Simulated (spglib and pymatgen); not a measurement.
## CaMg$_{2}$ in P6₃/mmc

Space group P6₃/mmc (No. 194); a = b = 6.2756 Å, c = 9.9072 Å, α = β = 90.00°, γ = 120.00°

| atom | site | symmetry | x | y | z |
|---|---|---|---|---|---|
| Ca | 4f | 3m. | 0.3333 | 0.6667 | 0.0619 |
| Mg | 6h | mm2 | 0.3360 | 0.1680 | 0.2500 |
| Mg | 2a | -3m. | 0.0000 | 0.0000 | 0.0000 |

**Question.** Generate every atomic position in the conventional cell.

**Answer.** 12 atoms, in fractional coordinates:

```csv
atom,x,y,z
Ca,0.3333,0.6667,0.0619
Ca,0.3333,0.6667,0.4381
Ca,0.6667,0.3333,0.5619
Ca,0.6667,0.3333,0.9381
Mg,0.1680,0.3360,0.7500
Mg,0.1680,0.8320,0.7500
Mg,0.3360,0.1680,0.2500
Mg,0.6640,0.8320,0.7500
Mg,0.8320,0.1680,0.2500
Mg,0.8320,0.6640,0.2500
Mg,0.0000,0.0000,0.0000
Mg,0.0000,0.0000,0.5000
```

Structure: Materials Project mp-2432, relaxed with DFT. (spglib and pymatgen; tolerance 0.01 Å.)
